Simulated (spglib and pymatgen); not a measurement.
**Tl$_{3}$BiCl$_{6}$: one structure**

An unreduced description of a crystal follows.

```
CELL_PARAMETERS angstrom
     -9.24326     6.05747    -6.23631
     -2.07356    -8.73106     7.50275
    -13.49720     5.92924    -0.05580
ATOMIC_POSITIONS crystal
  Bi 0.91044 0.95074 0.79986
  Bi 0.91044 0.95074 0.29986
  Cl 0.69287 0.68339 0.81260
  Cl 0.12801 0.21809 0.78712
  Cl 0.25625 0.59230 0.65830
  Cl 0.56463 0.30918 0.94142
  Cl 0.57604 0.80843 0.69678
  Cl 0.63723 0.21809 0.27790
  Cl 0.08081 0.18380 0.56680
  Cl 0.74007 0.71768 0.03292
  Cl 0.18365 0.68339 0.32182
  Cl 0.73562 0.09305 0.41216
  Cl 0.24484 0.09305 0.90294
  Cl 0.08526 0.80843 0.18756
  Tl 0.91044 0.45074 0.29986
  Tl 0.33398 0.79601 0.45459
  Tl 0.86617 0.63947 0.11113
  Tl 0.95471 0.26201 0.48859
  Tl 0.48690 0.10547 0.14513
  Tl 0.41044 0.45074 0.79986
```

Q: Reduce this cell to its standard setting and name the space group.

A: Tetragonal, point group 4/m, Pearson symbol tP20; the primitive cell holds 20 atoms. Sites, in one of the equivalent choices of origin:

Space group P4₂/m (No. 84); a = 8.9728 Å, b = 8.9728 Å, c = 7.5041 Å, α = 90.00°, β = 90.00°, γ = 90.00°

```tsv
atom	site	symmetry	x	y	z
Tl	2b	2/m..	0.5000	0.5000	0.5000
Tl	4j	m..	0.0783	0.2670	0.0000
Bi	2d	2/m..	0.5000	0.0000	0.0000
Cl	8k	1	0.4375	0.2048	0.2546
Cl	4j	m..	0.0627	0.2042	0.5000
```

Structure: Materials Project mp-980659, relaxed with DFT. Worked out with spglib and pymatgen to 0.01 Å.
